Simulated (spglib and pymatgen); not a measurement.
Film: HoGa5Co, P4/mmm (No. 123), a = b = 4.1658 Å, c = 6.7383 Å, α = β = γ = 90.00°.

Substrate: Pt, Fm-3m (No. 225), a = b = c = 3.9432 Å, α = β = γ = 90.00°; face (110).

Problem. How well do low-index faces of HoGa5Co match Pt (110)? Give a small common cell within about 3 % in length and 1 % in angle.

Solution. Several could match; the one computed here: lattice matching after Zur and McGill, cells up to 250 Å², about 3 % in length and 1 % in angle, strain as put on the film; geometry alone, chemistry at the interface ignored.

```tsv
film face	film meshes	substrate meshes	area (Å²)	side 1 (Å)	side 2 (Å)	angle (°)	strain 1 (%)	strain 2 (%)
(001)	12	19	208.9	9.25	22.65	85.7	-0.7	+1.0
(100)	6	15	164.9	8.36	19.72	90.0	+0.4	-2.5
(110)	4	15	164.9	6.83	24.15	90.0	+1.4	+2.5
(101)	2	6	66.0	7.89	8.36	90.0	-0.5	+0.4
```

Pt: The structure is the DFT-relaxed one (GGA, GGA+U or r2SCAN) of Materials Project entry mp-126.

The structure is the DFT-relaxed one (GGA, GGA+U or r2SCAN) of Materials Project entry mp-4856. Analysis: spglib and pymatgen, 0.01 Å.
